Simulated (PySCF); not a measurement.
Gas-phase reaction: 2 Al(CH3)Cl2 + 2 C3H4 (propyne) → 2 AlCl + C4H8 (cyclic) + 2 C2H3Cl

Energies from PySCF, thermal terms from the rigid-rotor harmonic-oscillator model, ideal gas at 1 bar. † marks an energy on the PBE0/def2-TZVP geometry and frequencies; other levels use their own. MP2 and CCSD(T) freeze the core. 6-31G* has spherical d functions here. All species are closed-shell singlets. B3LYP is the form with VWN-RPA correlation. Methyl groups turn as free rotors in Al(CH3)Cl2. Al(CH3)Cl2: computed as isolated molecules; such fragments, hydroxides, amides, oligomers or adducts are transient or little studied in the gas. MP2 isn't extrapolated to the basis-set limit; its ΔH°(298 K) is 478.2 kJ in def2-SVP and 487.8 kJ in def2-TZVPP. CCSD(T) isn't extrapolated to the basis-set limit. The harmonic model lacks anharmonicity and excited electronic states, which grow with temperature; levels with a mode under 35 cm⁻¹ are left out.

ΔH° and ΔS° at 298 K: B3LYP/6-31G* 374 kJ, 84 J/K; CCSD(T)/def2-SVP† 419 kJ, 84 J/K; HF/6-31G* 424 kJ, 91 J/K; MP2/def2-SVP† 478 kJ, 84 J/K.

Q: With the heat capacities included, give log10 K (1 bar) at 800, 1200, 1400, 1800, 2000 K from B3LYP/6-31G*, CCSD(T)/def2-SVP†, HF/6-31G*, MP2/def2-SVP†.

A: 
| T (K) | B3LYP/6-31G* | CCSD(T)/def2-SVP† | HF/6-31G* | MP2/def2-SVP† |
|---|---|---|---|---|
| 800 | -20.6 | -23.6 | -23.6 | -27.4 |
| 1200 | -12.8 | -14.8 | -14.7 | -17.3 |
| 1400 | -10.5 | -12.2 | -12.2 | -14.5 |
| 1800 | -7.6 | -8.9 | -8.8 | -10.6 |
| 2000 | -6.5 | -7.7 | -7.6 | -9.3 |
